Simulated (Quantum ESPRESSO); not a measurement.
K$_{2}$NaInBr$_{6}$, space group Fm-3m (No. 225):

```
CELL_PARAMETERS angstrom
      0.00000     5.59738     5.59738
      5.59738     0.00000     5.59738
      5.59738     5.59738     0.00000
ATOMIC_POSITIONS crystal
  K  0.75000 0.75000 0.75000
  K  0.25000 0.25000 0.25000
  Na 0.50000 0.50000 0.50000
  In 0.00000 0.00000 0.00000
  Br 0.75881 0.24119 0.24119
  Br 0.24119 0.75881 0.75881
  Br 0.24119 0.75881 0.24119
  Br 0.75881 0.24119 0.75881
  Br 0.24119 0.24119 0.75881
  Br 0.75881 0.75881 0.24119
```
The geometry is a computed Materials Project entry, not a measured one. It is K2NaInBr6 in Fm-3m; whether this form has been observed was not checked. Stability against distortions was not tested.

| site | Wyckoff letter | site symmetry |
|---|---|---|
| K | c | -43m |
| Na | b | m-3m |
| In | a | m-3m |
| Br | e | 4mm |

Cores are frozen. Against all-electron runs on small test molecules, this scheme's |Vzz| missed by −5 % on Br.

Where does symmetry force the field gradient to vanish or to be axial, and what does a PBE PAW density (pw.x of a modified build of Quantum ESPRESSO, JTH datasets) with the all-electron reconstruction of Petrilli and co-workers give?


```csv
site,by symmetry,Vzz (a.u.),η_Q
K,vanishes (cubic site),0,–
Na,vanishes (cubic site),0,–
In,vanishes (cubic site),0,–
Br,"axial, η = 0 (an axis of order 3 or more)",2.703,0.00
```
